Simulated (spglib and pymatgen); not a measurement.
# Ca₂MgPt₂ structure problem

```cif
data_Ca4Mg2Pt4
_chemical_formula_sum 'Ca4 Mg2 Pt4'
_space_group_name_H-M_alt 'Immm'
_space_group_IT_number 71
_space_group_name_Hall '-I 2 2'
_cell_length_a 4.29247
_cell_length_b 5.84371
_cell_length_c 8.77738
_cell_angle_alpha 90.000
_cell_angle_beta 90.000
_cell_angle_gamma 90.000
loop_
_space_group_symop_operation_xyz
  'x, y, z'
  '-x, -y, -z'
  '-x, -y, z'
  'x, y, -z'
  'x, -y, -z'
  '-x, y, z'
  '-x, y, -z'
  'x, -y, z'
  'x+1/2, y+1/2, z+1/2'
  '-x+1/2, -y+1/2, -z+1/2'
  '-x+1/2, -y+1/2, z+1/2'
  'x+1/2, y+1/2, -z+1/2'
  'x+1/2, -y+1/2, -z+1/2'
  '-x+1/2, y+1/2, z+1/2'
  '-x+1/2, y+1/2, -z+1/2'
  'x+1/2, -y+1/2, z+1/2'
loop_
_atom_site_label
_atom_site_type_symbol
_atom_site_symmetry_multiplicity
_atom_site_Wyckoff_symbol
_atom_site_fract_x
_atom_site_fract_y
_atom_site_fract_z
_atom_site_occupancy
Ca1 Ca 4 j 0.00000 0.50000 0.20003 1
Mg1 Mg 2 a 0.00000 0.00000 0.00000 1
Pt1 Pt 4 h 0.00000 0.23214 0.50000 1
```

**Question.** Which lines does a powder of this crystal give with Cu Kα radiation (λ = 1.54184 Å)?

**Answer.** Simulated powder pattern, Cu Kα, λ = 1.54184 Å (kinematic, ideal powder, no thermal factors, no anomalous dispersion; the 30 strongest lines at most, above 1 %, up to 2θ = 90°):

```tsv
2θ (°)	d (Å)	I/Imax (%)	hkl
20.23	4.389	71	(002)
23.07	3.856	100	(101)
30.60	2.922	16	(020)
32.97	2.717	14	(112)
36.96	2.432	48	(022)
37.19	2.418	50	(103)
38.66	2.329	89	(121)
41.14	2.194	20	(004)
42.10	2.146	23	(200)
47.14	1.928	17	(202)
48.90	1.863	29	(123)
52.13	1.755	11	(024)
52.93	1.730	7.5	(220)
56.65	1.625	6.7	(105)
57.25	1.609	27	(222)
60.32	1.534	13	(204)
63.70	1.461	5.8	(040)
65.76	1.420	24	(125)
66.17	1.412	6.0	(301)
68.71	1.366	8.5	(141)
69.15	1.358	10.0	(224)
73.71	1.285	6.8	(303)
74.65	1.271	13	(321)
76.13	1.250	10	(143)
79.25	1.209	5.9	(206)
79.34	1.208	6.2	(240)
81.88	1.177	6.9	(323)
82.92	1.164	5.6	(242)
87.29	1.117	5.8	(226)
87.69	1.113	6.0	(127)
```

The structure is the DFT-relaxed one (GGA, GGA+U or r2SCAN) of Materials Project entry mp-1068002. (spglib and pymatgen; tolerance 0.01 Å.)
